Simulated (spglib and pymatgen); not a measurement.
SmYCo₄: a form to analyse

The cell below is in an arbitrary setting: basis, origin, orientation and order of atoms are not standard.

```yaml
crystal:
  lattice:
    - [3.60488, 3.60488, 0.00000]
    - [-7.20977, 0.00000, 0.00000]
    - [3.60488, 7.20977, 3.60488]
  atoms:
    - { symbol: Co, position: [0.27112, 0.54441, 0.61613] }
    - { symbol: Co, position: [0.77060, 0.04389, 0.61613] }
    - { symbol: Co, position: [0.76956, 0.04389, 0.11665] }
    - { symbol: Co, position: [0.27008, 0.04389, 0.11665] }
    - { symbol: Sm, position: [0.02034, 0.41902, 0.36639] }
    - { symbol: Y, position: [0.52034, 0.66902, 0.86639] }
```

Q: What is the symmetry of this crystal? Give space group, standard cell and sites.

A: Cubic, point group -43m, Pearson symbol cF24; the primitive cell holds 6 atoms. Sites, in one of the equivalent choices of origin:

Space group F-43m (No. 216); a = b = c = 7.2098 Å, α = β = γ = 90.00°

```csv
atom,site,symmetry,x,y,z
Sm,4c,-43m,0.2500,0.2500,0.2500
Y,4b,-43m,0.5000,0.5000,0.5000
Co,16e,.3m,0.8749,0.8749,0.8749
```

Structure: Materials Project mp-1219005, relaxed with DFT. Worked out with spglib and pymatgen to 0.01 Å.
